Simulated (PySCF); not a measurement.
Gas-phase reaction: 4 CHCl₂ + 2 CH₄ ⇌ 6 CH₂Cl + Cl₂

Energies from PySCF, thermal terms from the rigid-rotor harmonic-oscillator model, ideal gas at 1 bar. † marks an energy on the PBE0/def2-TZVP geometry and frequencies; other levels use their own. MP2 freezes the core. 6-31G* has spherical d functions here. Open shells (unrestricted): CHCl₂ (multiplicity 2), CH₂Cl (multiplicity 2); the rest are closed-shell singlets. B3LYP is the form with VWN-RPA correlation. CHCl₂, CH₂Cl: computed as isolated molecules; such fragments, hydroxides, amides, oligomers or adducts are transient or little studied in the gas. MP2 isn't extrapolated to the basis-set limit; its ΔH°(298 K) is 523.3 kJ in def2-SVP and 508.2 kJ in def2-TZVPP. The harmonic model lacks anharmonicity and excited electronic states, which grow with temperature; levels with a mode under 35 cm⁻¹ are left out. Warning, point group unlike the PBE0 one: CH₂Cl (B3LYP/6-31G*).

ΔH° and ΔS° at 298 K: B3LYP/6-31G* 479 kJ, 262 J/K; MP2/def2-SVP† 523 kJ, 202 J/K; PBE/def2-TZVP† 488 kJ, 202 J/K.

Problem. With the heat capacities included, give log10 K (1 bar) at 500, 800, 1000, 1400, 2500 K from B3LYP/6-31G*, MP2/def2-SVP†, PBE/def2-TZVP†.

Solution. 
| T (K) | B3LYP/6-31G* | MP2/def2-SVP† | PBE/def2-TZVP† |
|---|---|---|---|
| 500 | -36.2 | -44.0 | -40.4 |
| 800 | -17.2 | -23.3 | -21.0 |
| 1000 | -10.8 | -16.4 | -14.5 |
| 1400 | -3.5 | -8.5 | -7.2 |
| 2500 | 4.4 | 0.1 | 0.9 |
